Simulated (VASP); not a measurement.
# LaBi2ClO4: cell size against the level of theory, part 2 of 3

Aim: relax LaBi2ClO4 with several functionals and dispersion schemes, and compare the cells. The start is a computed cell from the Materials Project.

VASP 6.6.1, plane waves and PAW; the level of theory is named at each step.

So far. Step 2 (Relaxation with LDA): It ends with a largest force of 0.008 eV/Å and a pressure of -0.01 GPa. The conventional cell has a = 3.902 and c = 8.879 Å.

**3. Relaxation with PBEsol**

This step: PBEsol; plane waves and PAW (La, Bi_d, Cl, O) (VASP 6.6.1).

PBEsol restores the gradient expansion of exchange and is tuned for the cells of solids.

Contents of INCAR:

```
SYSTEM = LaBi2ClO4
PREC = Accurate
ENCUT = 560
EDIFF = 1E-06
NELM = 100
ISMEAR = -1
SIGMA = 0.05
LREAL = .FALSE.
ALGO = Normal
GGA = PS
NBANDS = 44
LASPH = .TRUE.
LORBIT = 11
LWAVE = .FALSE.
LCHARG = .FALSE.
KPAR = 4
NCORE = 2
IBRION = 2
NSW = 60
ISIF = 3
EDIFFG = -0.01
```

Contents of POSCAR:

```
LaBi2ClO4
1.0
    3.9888970000      0.0000000000      0.0000000000
    0.0000000000      3.9888970000      0.0000000000
    0.0000000000      0.0000000000      9.3331850000
La Bi Cl O
1 2 1 4
Direct
    0.0000000000      0.0000000000      0.0000000000
    0.5000000000      0.5000000000      0.2783770000
    0.5000000000      0.5000000000      0.7216230000
    0.0000000000      0.0000000000      0.5000000000
    0.0000000000      0.5000000000      0.1616560000
    0.0000000000      0.5000000000      0.8383440000
    0.5000000000      0.0000000000      0.1616560000
    0.5000000000      0.0000000000      0.8383440000
```

Contents of KPOINTS:

```
Automatic mesh
0
Gamma
5 5 2
0 0 0
```

The projector-augmented-wave data sets are La, Bi_d, Cl and O (PBE family, release 64).

Started as:

```console
$ mpirun -np 8 vasp_std
```

What it wrote:

```text
[banner, memory and clock lines left out]
running    8 mpi-ranks, on    1 nodes
 distrk:  each k-point on    2 cores,    4 groups
 distr:  one band on    2 cores,    1 groups

 POSCAR found type information on POSCAR LaBiClO
 POSCAR found :  4 types and       8 ions
 [... a notice as in an earlier step ...]

 LDA part: xc-table for (Slater+PW92), standard interpolation
 POSCAR, INCAR and KPOINTS ok, starting setup
 FFT: planning ... GRIDC
 FFT: planning ... GRID_SOFT
 FFT: planning ... GRID
 WAVECAR not read
 entering main loop
       N       E                     dE             d eps       ncg     rms          rms(c)
DAV:   1     0.953489699014E+03    0.95349E+03   -0.35299E+04  1120   0.239E+03
DAV:   2     0.163327725908E+03   -0.79016E+03   -0.74863E+03  1136   0.551E+02
DAV:   3    -0.359819824374E+02   -0.19931E+03   -0.18588E+03  1408   0.252E+02
DAV:   4    -0.613878471851E+02   -0.25406E+02   -0.25156E+02  1624   0.891E+01
DAV:   5    -0.625253845348E+02   -0.11375E+01   -0.11354E+01  1768   0.192E+01    0.160E+01
DAV:   6    -0.531228187975E+02    0.94026E+01   -0.55514E+01  1832   0.591E+01    0.645E+00
DAV:   7    -0.532142985033E+02   -0.91480E-01   -0.95358E+00  1552   0.187E+01    0.436E+00
DAV:   8    -0.531389262973E+02    0.75372E-01   -0.29725E+00  1744   0.110E+01    0.200E+00
DAV:   9    -0.530290244254E+02    0.10990E+00   -0.88570E-01  1888   0.588E+00    0.669E-01
DAV:  10    -0.530290461468E+02   -0.21721E-04   -0.12877E-01  1704   0.232E+00    0.427E-01
DAV:  11    -0.530296537084E+02   -0.60756E-03   -0.13308E-02  1640   0.706E-01    0.174E-01
DAV:  12    -0.530298751549E+02   -0.22145E-03   -0.50799E-03  1948   0.398E-01    0.756E-02
DAV:  13    -0.530300666975E+02   -0.19154E-03   -0.85169E-04  1520   0.155E-01    0.446E-02
DAV:  14    -0.530300996859E+02   -0.32988E-04   -0.31335E-04  1984   0.834E-02    0.178E-02
DAV:  15    -0.530301103460E+02   -0.10660E-04   -0.28404E-05  1856   0.223E-02    0.153E-02
DAV:  16    -0.530301164157E+02   -0.60697E-05   -0.19082E-05  1812   0.237E-02    0.105E-02
DAV:  17    -0.530301184892E+02   -0.20735E-05   -0.43069E-05  1784   0.293E-02    0.327E-03
DAV:  18    -0.530301188735E+02   -0.38436E-06   -0.40139E-06  1432   0.104E-02
   1 F= -.53030119E+02 E0= -.53030119E+02  d E =-.530301E+02
 curvature:   0.00 expect dE= 0.000E+00 dE for cont linesearch  0.000E+00
 trial: gam= 0.00000 g(F)=  0.950E-02 g(S)=  0.267E+00 ort = 0.000E+00 (trialstep = 0.100E+01)
 search vector abs. value=  0.276E+00
 bond charge predicted
       N       E                     dE             d eps       ncg     rms          rms(c)
DAV:   1    -0.556974871586E+02   -0.26674E+01   -0.79289E+01  1536   0.799E+01    0.107E+01
DAV:   2    -0.534031799902E+02    0.22943E+01   -0.98618E+00  1748   0.306E+01    0.345E+00
DAV:   3    -0.530421361928E+02    0.36104E+00   -0.11514E+00  1584   0.129E+01    0.105E+00
DAV:   4    -0.530302405912E+02    0.11896E-01   -0.33443E-01  2016   0.529E+00    0.534E-01
DAV:   5    -0.530330755462E+02   -0.28350E-02   -0.35900E-02  1592   0.124E+00    0.346E-01
DAV:   6    -0.530347383278E+02   -0.16628E-02   -0.66331E-03  1944   0.744E-01    0.147E-01
DAV:   7    -0.530350112946E+02   -0.27297E-03   -0.31517E-03  1836   0.411E-01    0.493E-02
DAV:   8    -0.530350212366E+02   -0.99420E-05   -0.38961E-04  1808   0.120E-01    0.268E-02
DAV:   9    -0.530350465199E+02   -0.25283E-04   -0.13267E-04  1880   0.609E-02    0.144E-02
DAV:  10    -0.530350555656E+02   -0.90458E-05   -0.39449E-05  1932   0.351E-02    0.841E-03
DAV:  11    -0.530350595954E+02   -0.40297E-05   -0.26754E-05  1544   0.278E-02    0.334E-03
DAV:  12    -0.530350597544E+02   -0.15903E-06   -0.32617E-06  1420   0.962E-03
   2 F= -.53035060E+02 E0= -.53035060E+02  d E =-.494088E-02
[... from here on, the cycles between the ionic steps are left out ...]
   3 F= -.53103540E+02 E0= -.53103540E+02  d E =-.734215E-01
   4 F= -.53113938E+02 E0= -.53113938E+02  d E =-.103977E-01
   5 F= -.53117088E+02 E0= -.53117087E+02  d E =-.135473E-01
   6 F= -.53125833E+02 E0= -.53125833E+02  d E =-.874574E-02
   7 F= -.53140799E+02 E0= -.53140799E+02  d E =-.237113E-01
   8 F= -.53141792E+02 E0= -.53141792E+02  d E =-.247048E-01
   9 F= -.53141501E+02 E0= -.53141500E+02  d E =0.291713E-03
  10 F= -.53142076E+02 E0= -.53142076E+02  d E =-.283913E-03
  11 F= -.53142076E+02 E0= -.53142076E+02  d E =-.283546E-03
  12 F= -.53142075E+02 E0= -.53142075E+02  d E =0.672125E-06
 trial-energy change:    0.000001  1 .order   -0.000004   -0.000180    0.000172
 step:   0.6638(harm=  0.6930)  dis= 0.00107  next Energy=   -53.142120 (dE=-0.437E-04)
 bond charge predicted
       N       E                     dE             d eps       ncg     rms          rms(c)
DAV:   1    -0.531420304540E+02    0.45317E-04   -0.23390E-02  1128   0.732E-01    0.274E-02
DAV:   2    -0.531421271555E+02   -0.96702E-04   -0.11629E-03  1832   0.317E-01    0.164E-02
DAV:   3    -0.531421195242E+02    0.76314E-05   -0.27897E-05  1604   0.424E-02    0.895E-03
DAV:   4    -0.531421173638E+02    0.21603E-05   -0.92156E-06  1616   0.303E-02    0.332E-03
DAV:   5    -0.531421176387E+02   -0.27488E-06   -0.21003E-06   996   0.108E-02
  13 F= -.53142118E+02 E0= -.53142117E+02  d E =-.416933E-04
 curvature:  -0.41 expect dE=-0.136E-05 dE for cont linesearch -0.765E-08
 trial: gam= 0.02444 g(F)=  0.210E-05 g(S)=  0.119E-05 ort = 0.172E-05 (trialstep = 0.121E+01)
 search vector abs. value=  0.348E-05
 reached required accuracy - stopping structural energy minimisation
```

Run time: 2.5 min. Hardware: 8 MPI ranks of Intel Xeon Platinum 8259CL at 2.50GHz (Skylake/Cascade Lake), shared host; peak memory 1.9 GiB.

OUTCAR, selected parts (step 3):

```text
The static configuration has the point symmetry D_4h.

 Found     12 irreducible k-points:

   NELECT =      72.0000    total number of electrons

 E-fermi :   5.7359

 k-point     1 :       0.0000    0.0000    0.0000
  band No.  band energies     occupation
    ...
     32       4.1189      2.00000
     33       4.1585      2.00000
     34       4.7683      2.00000
     35       4.7683      2.00000
     36       4.8025      2.00000
     37       6.2866      0.00003
     38       9.0453      0.00000
     39      10.8539      0.00000
     40      10.8539      0.00000
     41      10.8541      0.00000
    ...

 k-point     2 :       0.2000    0.0000    0.0000
  band No.  band energies     occupation
    ...
     32       3.9661      2.00000
     33       4.3316      2.00000
     34       4.5638      2.00000
     35       4.6210      2.00000
     36       4.9995      2.00000
     37       7.5290      0.00000
     38       9.1543      0.00000
     39       9.8760      0.00000
     40      10.7565      0.00000
     41      10.7718      0.00000
    ...

  Total       -0.0011927     -0.0011927      0.0139728      0.0000000      0.0000000      0.0000000
  in kB       -0.0137316     -0.0137316      0.1608638      0.0000000      0.0000000      0.0000000
  external PRESSURE =       0.0444669 kB  Pullay stress =       0.0000000 kB

  energy-cutoff  :      560.00
  volume of cell :      139.17
      direct lattice vectors                 reciprocal lattice vectors
     3.933963588 -0.000000000  0.000000000     0.254196557 -0.000000000  0.000000000
     0.000000000  3.933963588  0.000000000     0.000000000  0.254196557 -0.000000000
    -0.000000000  0.000000000  8.992389532    -0.000000000 -0.000000000  0.111205147

 POSITION                                       TOTAL-FORCE (eV/Angst)
 -----------------------------------------------------------------------------------
      0.00000      0.00000      0.00000        -0.000000      0.000000      0.000000
      1.96698      1.96698      2.58200         0.000000     -0.000000     -0.002537
      1.96698      1.96698      6.41039        -0.000000      0.000000      0.002537
     -0.00000      0.00000      4.49619        -0.000000      0.000000      0.000000
     -0.00000      1.96698      1.50152         0.000000     -0.000000     -0.002772
      3.93396      1.96698      7.49087        -0.000000      0.000000      0.002772
      1.96698      3.93396      1.50152         0.000000     -0.000000     -0.002772
      1.96698      0.00000      7.49087        -0.000000      0.000000      0.002772
 -----------------------------------------------------------------------------------
    total drift:                                0.000000     -0.000000      0.000000

  FREE ENERGIE OF THE ION-ELECTRON SYSTEM (eV)
  ---------------------------------------------------
  free  energy   TOTEN  =       -53.1421176387 eV

  energy  without entropy=      -53.1421167660  energy(sigma->0) =      -53.14211720

 total charge
# of ion       s       p       d       f       tot
--------------------------------------------------
    1        2.039   5.707   0.606   0.258   8.610
    2        1.592   0.938  10.031   0.000  12.561
    3        1.592   0.938  10.031   0.000  12.561
    4        1.588   3.481   0.000   0.000   5.069
    5        1.563   3.426   0.000   0.000   4.989
    6        1.563   3.426   0.000   0.000   4.989
    7        1.563   3.426   0.000   0.000   4.989
    8        1.563   3.426   0.000   0.000   4.989
--------------------------------------------------
tot         13.064  24.769  20.668   0.258  58.758

[... 8 parts as in an earlier step ...]

[... 5 further parts left out ...]
```

The PAW data sets were made with PBE, which is usual practice but a small mismatch for other functionals.

Step by step:

```tsv
step	energy less that of the first step (eV)	largest force (eV/Å)	pressure (GPa)	volume (Å³)
1	0.0000	0.2848	-4.14	148.50
2	-0.0049	1.0953	4.17	138.43
3	-0.0734	0.3827	-0.20	143.24
4	-0.0838	0.1855	-0.08	142.35
5	-0.0870	0.2331	0.04	141.53
6	-0.0957	0.1914	0.07	140.99
7	-0.1107	0.0658	0.19	139.39
8	-0.1117	0.0215	0.24	138.82
9	-0.1114	0.0543	-0.40	139.64
10	-0.1120	0.0274	-0.03	139.16
11	-0.1120	0.0308	-0.03	139.15
12	-0.1120	0.0239	0.02	139.19
13	-0.1120	0.0028	0.00	139.17
```

```tsv
conventional cell, symmetrised	before	after	change
a (Å)	3.989	3.934	-1.4 %
b (Å)	3.989	3.934	-1.4 %
c (Å)	9.333	8.992	-3.7 %
volume (Å³/atom)	18.56	17.40	-6.3 %
```

The atoms that moved most (Å, as changes of fractional coordinates times the final cell):

```tsv
atom	dx	dy	dz	length
Bi2	0.000	0.000	0.079	0.079
Bi3	0.000	0.000	-0.079	0.079
O7	0.000	0.000	0.048	0.048
O5	0.000	0.000	0.048	0.048
O6	0.000	0.000	-0.048	0.048
O8	0.000	0.000	-0.048	0.048
```

Final coordinates:

```xyz
8
Lattice="3.9340 0.0000 0.0000 0.0000 3.9340 0.0000 0.0000 0.0000 8.9924" Properties=species:S:1:pos:R:3 pbc="T T T"
La    0.0000    0.0000    0.0000
Bi    1.9670    1.9670    2.5820
Bi    1.9670    1.9670    6.4104
Cl    0.0000    0.0000    4.4962
O     0.0000    1.9670    1.5015
O     0.0000    1.9670    7.4909
O     1.9670    0.0000    1.5015
O     1.9670    0.0000    7.4909
```

This step gave:

- free energy (TOTEN): -53.1421 eV
- Fermi energy: 5.736 eV
- pressure: 0.004447 GPa
- SCF cycles over all ionic steps: 114
- gap on the k-mesh: 1.186 eV
- least direct gap on the k-mesh: 1.484 eV

It ends at 17.40 Å³/atom, -6.3 % from the start, with 0.00 GPa left. The conventional cell has a = 3.934 and c = 8.992 Å.

**4. Relaxation with r2SCAN**

This step: r2SCAN; plane waves and PAW (La, Bi_d, Cl, O) (VASP 6.6.1).

r2SCAN adds the kinetic-energy density, costs more than a GGA and is run with LASPH.

INCAR: that of step 3 with these lines changed.

```diff
@@ -9,5 +9,5 @@
 ALGO = Normal
-GGA = PS
+METAGGA = R2SCAN
+LASPH = .TRUE.
 NBANDS = 44
-LASPH = .TRUE.
 LORBIT = 11
```

POSCAR is that of step 3.

KPOINTS is that of step 3.

Started as:

```console
$ mpirun -np 8 vasp_std
```

What it wrote:

```text
[banner, memory and clock lines left out]
running    8 mpi-ranks, on    1 nodes
[...]
[... a notice as in an earlier step ...]

 LDA part: xc-table for (None), standard interpolation
 POSCAR, INCAR and KPOINTS ok, starting setup
[...]
entering main loop
       N       E                     dE             d eps       ncg     rms          rms(c)
DAV:   1     0.830502391636E+03    0.83050E+03   -0.36088E+04  1120   0.243E+03
DAV:   2     0.132252433510E+02   -0.81728E+03   -0.77228E+03  1128   0.558E+02
DAV:   3    -0.198090797496E+03   -0.21132E+03   -0.20022E+03  1400   0.261E+02
DAV:   4    -0.223925364388E+03   -0.25835E+02   -0.25590E+02  1616   0.931E+01
[...]
DAV:  15    -0.194177912596E+03   -0.73539E-05   -0.43044E-05  1840   0.299E-02    0.872E-03
DAV:  16    -0.194177913864E+03   -0.12679E-05   -0.67805E-06  1736   0.140E-02    0.404E-03
DAV:  17    -0.194177913822E+03    0.41779E-07   -0.39398E-06  1344   0.899E-03
   1 F= -.19417791E+03 E0= -.19417791E+03  d E =-.194178E+03
[... from here on, the cycles between the ionic steps are left out ...]
   2 F= -.19417016E+03 E0= -.19417016E+03  d E =0.775713E-02
   3 F= -.19420854E+03 E0= -.19420854E+03  d E =-.306240E-01
   4 F= -.19421239E+03 E0= -.19421239E+03  d E =-.385440E-02
   5 F= -.19421947E+03 E0= -.19421947E+03  d E =-.109304E-01
   6 F= -.19421255E+03 E0= -.19421255E+03  d E =-.400842E-02
   7 F= -.19422043E+03 E0= -.19422043E+03  d E =-.118897E-01
   8 F= -.19422344E+03 E0= -.19422344E+03  d E =-.301332E-02
   9 F= -.19422485E+03 E0= -.19422485E+03  d E =-.442598E-02
  10 F= -.19422487E+03 E0= -.19422487E+03  d E =-.444606E-02
  11 F= -.19422533E+03 E0= -.19422533E+03  d E =-.454847E-03
  12 F= -.19422538E+03 E0= -.19422538E+03  d E =-.508797E-03
  13 F= -.19422538E+03 E0= -.19422538E+03  d E =-.510338E-03
  14 F= -.19422537E+03 E0= -.19422537E+03  d E =0.171706E-04
  15 F= -.19422541E+03 E0= -.19422541E+03  d E =-.308250E-04
[...]
reached required accuracy - stopping structural energy minimisation
```

It took 7.2 min on 8 MPI ranks; peak memory 2 GiB; 57 min of CPU time.

Parts of OUTCAR (step 4):

```text
  Total        0.0199904      0.0199904      0.0452631      0.0000000      0.0000000      0.0000000
  in kB        0.2239950      0.2239950      0.5071799      0.0000000      0.0000000      0.0000000
  external PRESSURE =       0.3183899 kB  Pullay stress =       0.0000000 kB

 POSITION                                       TOTAL-FORCE (eV/Angst)
 -----------------------------------------------------------------------------------
      0.00000      0.00000      0.00000        -0.000000     -0.000000      0.000000
      1.97772      1.97772      2.59055         0.000000     -0.000000     -0.004111
      1.97772      1.97772      6.54857        -0.000000      0.000000      0.004111
     -0.00000      0.00000      4.56956        -0.000000     -0.000000      0.000000
     -0.00000      1.97772      1.51707        -0.000000      0.000000      0.001719
     -0.00000      1.97772      7.62205         0.000000     -0.000000     -0.001719
      1.97772      0.00000      1.51707        -0.000000      0.000000      0.001719
      1.97772      0.00000      7.62205         0.000000     -0.000000     -0.001719
 -----------------------------------------------------------------------------------
    total drift:                               -0.000000     -0.000000     -0.000000

  FREE ENERGIE OF THE ION-ELECTRON SYSTEM (eV)
  ---------------------------------------------------
  free  energy   TOTEN  =      -194.2254147661 eV

  energy  without entropy=     -194.2254147592  energy(sigma->0) =     -194.22541476

[... 2 parts as in an earlier step ...]

[... 2 further parts left out ...]
[key lines of the parts left out:]
E-fermi :   5.5557
```

Relaxation path:

```tsv
step	energy less that of the first step (eV)	largest force (eV/Å)	pressure (GPa)	volume (Å³)
1	0.0000	0.3307	-2.60	148.50
2	0.0078	0.8127	3.02	142.12
3	-0.0306	0.1886	-0.08	145.43
4	-0.0345	0.1387	-0.06	145.07
5	-0.0416	0.0943	0.07	143.99
6	-0.0346	0.3207	0.36	141.84
7	-0.0425	0.1007	0.14	143.44
8	-0.0455	0.0401	0.06	143.35
9	-0.0469	0.0468	-0.06	143.21
10	-0.0470	0.0389	-0.04	143.23
11	-0.0474	0.0121	-0.07	143.13
12	-0.0475	0.0106	-0.09	143.10
13	-0.0475	0.0159	-0.09	143.08
14	-0.0475	0.0162	0.10	142.86
15	-0.0475	0.0041	0.03	142.99
```

```tsv
conventional cell, symmetrised	before	after	change
a (Å)	3.989	3.955	-0.8 %
b (Å)	3.989	3.955	-0.8 %
c (Å)	9.333	9.139	-2.1 %
volume (Å³/atom)	18.56	17.87	-3.7 %
```

The atoms that moved most (Å, as changes of fractional coordinates times the final cell):

```tsv
atom	dx	dy	dz	length
Bi2	0.000	0.000	0.046	0.046
Bi3	0.000	0.000	-0.046	0.046
O7	0.000	0.000	0.040	0.040
O5	0.000	0.000	0.040	0.040
O6	0.000	0.000	-0.040	0.040
O8	0.000	0.000	-0.040	0.040
```

Final coordinates:

```cif
data_structure
_symmetry_space_group_name_H-M 'P 1'
_symmetry_Int_Tables_number 1
_cell_length_a 3.9554
_cell_length_b 3.9554
_cell_length_c 9.1391
_cell_angle_alpha 90.000
_cell_angle_beta 90.000
_cell_angle_gamma 90.000
_cell_volume 142.99
loop_
_atom_site_label
_atom_site_type_symbol
_atom_site_fract_x
_atom_site_fract_y
_atom_site_fract_z
_atom_site_occupancy
La1 La 0.00000 0.00000 0.00000 1
Bi2 Bi 0.50000 0.50000 0.28346 1
Bi3 Bi 0.50000 0.50000 0.71654 1
Cl4 Cl 0.00000 0.00000 0.50000 1
O5 O 0.00000 0.50000 0.16600 1
O6 O 0.00000 0.50000 0.83400 1
O7 O 0.50000 0.00000 0.16600 1
O8 O 0.50000 0.00000 0.83400 1
```

It ends at 17.87 Å³/atom, -3.7 % from the start, with 0.03 GPa left. The conventional cell has a = 3.955 and c = 9.139 Å.

(Continued in part 3 of 3.)

[Lines on the potential files, build, host, timing and source positions are cut from VASP's logs without a mark.]

[Logs are printed without paths, hosts, clocks, repeated set-up lines and the standing remarks that a program may print on its own settings, such as how far it seeks lower states.]

[Hosts, paths, dates, database ids (printed as entryN), source tags and the programs' standing remarks are cut or masked in the printed files.]

[A measured line is paired with the nearest computed mode of its activity, which favours agreement.]

[In band tables of VASP the shares of atoms and orbitals are scaled to a sum of 1 inside the atoms' spheres.]
